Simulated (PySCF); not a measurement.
Gas-phase reaction: InCl3 + F + H = InHCl2 + ClF

Method: PySCF energies plus ideal-gas RRHO corrections (1 bar). † marks an energy on the PBE0/def2-TZVP geometry and frequencies. Open shells (unrestricted): F (multiplicity 2), H (multiplicity 2); the rest are closed-shell singlets. Spin-orbit splitting is ignored; it lowers the true energy and changes the entropy of F. B3LYP is the form with VWN-RPA correlation. In: scalar-relativistic def2 core potential, no spin-orbit coupling. InHCl2: computed as isolated molecules; such fragments, hydroxides, amides, oligomers or adducts are transient or little studied in the gas.

r2SCAN/def2-TZVP† gives ΔH°(298 K) = -173 kJ.

### Question
What do BLYP/def2-TZVP†, B3LYP/def2-TZVP†, PBE/def2-TZVP† give?

### Answer
BLYP/def2-TZVP†: -214 kJ; B3LYP/def2-TZVP†: -190 kJ; PBE/def2-TZVP†: -210 kJ. For scale, ΔH°(298 K) is -173 kJ at this level, -183 kJ at ωB97M-V/def2-TZVP†, and runs from -292 to 26 kJ over the 18 levels computed.
